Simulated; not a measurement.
Input file for the program: R-r2SCAN/def2-TZVPP on C2H8BN (SMILES BN(C)C).

Input for the program:
```yaml
crystal:
  periodic: [false, false, false]
  atoms:
    - {symbol: B, position_ang: [-0.57685432, 1.47631496, -0.27558322]}
    - {symbol: N, position_ang: [-0.07218714, 0.18476835, -0.27799506]}
    - {symbol: C, position_ang: [1.27406572, -0.14972284, -0.71549591]}
    - {symbol: C, position_ang: [-0.83448687, -0.97525433, 0.15666852]}
    - {symbol: H, position_ang: [0.11836742, 2.37107692, -0.64945466]}
    - {symbol: H, position_ang: [-1.69405519, 1.66146238, 0.10031028]}
    - {symbol: H, position_ang: [1.79510389, 0.75161380, -1.02803098]}
    - {symbol: H, position_ang: [1.83898219, -0.62280004, 0.09445162]}
    - {symbol: H, position_ang: [1.24594262, -0.85198337, -1.55513060]}
    - {symbol: H, position_ang: [-0.93006970, -1.70332281, -0.65556927]}
    - {symbol: H, position_ang: [-1.82816514, -0.66695918, 0.47150726]}
    - {symbol: H, position_ang: [-0.33664347, -1.47519384, 0.99402041]}
basis:
  gaussian:
    orbitals: def2-TZVPP
hamiltonian:
  xc: {name: r2SCAN}
scf: {lower_state_search: off}
```

The head of its log:

```
WARN dft: RAYON_NUM_THREADS=1 ignored (pool sized by the plan → 1); use --threads N
Functional definition: r2SCAN
these checks for a lower state are left out or cut short: stability, starts, cluster_reference, orbital_swaps, neighbouring_geometries, increment
integrals: 0.13 GiB planned
1156 factors; their error is unknown
mean field: 1.13 GiB planned
mean field evaluation 1: about -4360.1848 eV, gradient 6.5e1 eV
mean field evaluation 2: about -4342.5623 eV, gradient 1.1e2 eV
```

Task: Give the final energy of this run.

Result: -160.6030 hartree.
